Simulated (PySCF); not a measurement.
Gas-phase reaction: 3 H2 + 3 SiHF → SiHF3 + 2 SiH4

Computed with PySCF and rigid-rotor harmonic-oscillator thermochemistry at 1 bar. † marks an energy on the PBE0/def2-TZVP geometry and frequencies; other levels use their own. MP2 freezes the core. 6-31G* has spherical d functions here. All species are closed-shell singlets. SiHF: computed as isolated molecules; such fragments, hydroxides, amides, oligomers or adducts are transient or little studied in the gas. MP2 isn't extrapolated to the basis-set limit; its ΔH°(298 K) is -712.5 kJ in def2-SVP and -712.1 kJ in def2-TZVPP. The harmonic model lacks anharmonicity and excited electronic states, which grow with temperature; levels with a mode under 35 cm⁻¹ are left out.

| level | ΔE electronic, kJ | ΔH°(298 K), kJ | ΔS°(298 K), J/K | ΔG°(2500 K), kJ |
|---|---|---|---|---|
| HF/6-31G* | -764 | -716 | -423 | 372 |
| HF/def2-TZVP† | -762 | -720 | -421 | 352 |
| MP2/def2-SVP† | -755 | -712 | -421 | 359 |
| PBE/def2-TZVP† | -693 | -651 | -421 | 421 |
| PBE0/def2-SVP† | -759 | -716 | -421 | 355 |
ΔH° is lowest at HF/def2-TZVP† and highest at PBE/def2-TZVP†. No reference value is set beside these.
